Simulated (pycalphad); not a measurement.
CALPHAD calculation (pycalphad, COST 507 light-alloy database (1999)), 1 atm. The data set is of 1999 and partly superseded. Diffusion is slow at the low end, where real alloys seldom reach equilibrium.

**Ta-32.85Ti (wt.%): equilibrium cooling sequence**

| T (K) | phases above | phases below |
|---|---|---|
| 2341.8 | liquid | bcc + liquid |
| 2203.3 | bcc + liquid | bcc |
| 906.1 | bcc | bcc + hcp |

Changes were sought between steps of 75 K, so a narrower field can be missed.
